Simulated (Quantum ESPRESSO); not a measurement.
Field gradients of CaTlF3 from the PAW reconstruction of the field gradient on a scalar-relativistic PBE ground state (a modified build of Quantum ESPRESSO, JTH datasets), 22.5 Ha, k-mesh 5×5×5 through Γ:

```
CELL_PARAMETERS angstrom
      3.19069    -3.18863     0.00000
      3.19069     3.18863     0.00000
     -0.00812     0.00000     4.50861
ATOMIC_POSITIONS crystal
  Ca 0.50094 0.50094 0.48738
  Tl 0.00823 0.00823 0.99386
  F  0.49850 0.00042 0.48310
  F  0.00042 0.49850 0.48310
  F  0.48850 0.48850 0.98695
```
The geometry is a computed Materials Project entry, not a measured one. It is CaTlF3 in Cm; whether this form has been observed was not checked. Stability against distortions was not tested.

Vzz is the sum of three terms, each taken along its main axis: the smooth valence density, the ions (nucleus and frozen core) with the augmentation charges of all other spheres, and the all-electron minus smooth density in the atom's own sphere. The split hangs on the datasets.  Cores are frozen. Against all-electron runs on small test molecules, this scheme's |Vzz| missed by −6 to +4 % (−29 % in KF) on F. Tl had no test against all-electron runs. Spin–orbit coupling is left out, a limit on Tl.

```csv
site,smooth valence density,ions and other spheres,own sphere,Vzz (a.u.)
Tl (atom 2),-0.002,0.001,[?],[?]
"F1 (atoms 3, 4)",-0.439,0.454,[?],[?]
F2 (atom 5),-0.438,0.452,[?],[?]
```

Problem. Fill in the missing entries.

Solution. 
- Tl (atom 2), own sphere: -0.033
- Tl (atom 2), Vzz (a.u.): -0.034
- F1 (atoms 3, 4), own sphere: 0.017
- F1 (atoms 3, 4), Vzz (a.u.): 0.032
- F2 (atom 5), own sphere: 0.016
- F2 (atom 5), Vzz (a.u.): 0.030
